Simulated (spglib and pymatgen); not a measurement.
```
CELL_PARAMETERS angstrom
      3.93852     0.00000     0.00000
      0.00000    11.93693     0.00000
     -3.82673     0.00000    11.94528
ATOMIC_POSITIONS crystal
  Nb 0.82418 0.62296 0.37695
  Nb 0.17582 0.37704 0.62305
  Nb 0.17582 0.12296 0.12305
  Nb 0.82418 0.87704 0.87695
  Br 0.67633 0.60141 0.17367
  Br 0.32367 0.39859 0.82633
  Br 0.32367 0.10141 0.32633
  Br 0.67633 0.89859 0.67367
  Br 0.10316 0.17367 0.60165
  Br 0.89684 0.82633 0.39835
  Br 0.89684 0.67367 0.89835
  Br 0.10316 0.32633 0.10165
  Br 0.90019 0.39683 0.39695
  Br 0.09981 0.60317 0.60305
  Br 0.09981 0.89683 0.10305
  Br 0.90019 0.10317 0.89695
  O  0.37507 0.61399 0.38610
  O  0.62493 0.38601 0.61390
  O  0.62493 0.11399 0.11390
  O  0.37507 0.88601 0.88610
```

**Question.** Compute the reciprocal basis b1, b2, b3 (a_i·b_j = 2π δ_ij).

**Answer.** rows in 1/Å:
```
1.5953  0.0000  0.5111
0.0000  0.5264  0.0000
0.0000  0.0000  0.5260
```

Zone volume 0.4417 Å⁻³.

**Question.** Reduce the Γ-centred 9×3×3 Monkhorst–Pack mesh by symmetry and time reversal: how many points are left?

**Answer.** 28 of 81.

Coordinates from mp-1220556 of the Materials Project (computed, not measured). Worked out with spglib and pymatgen to 0.01 Å.
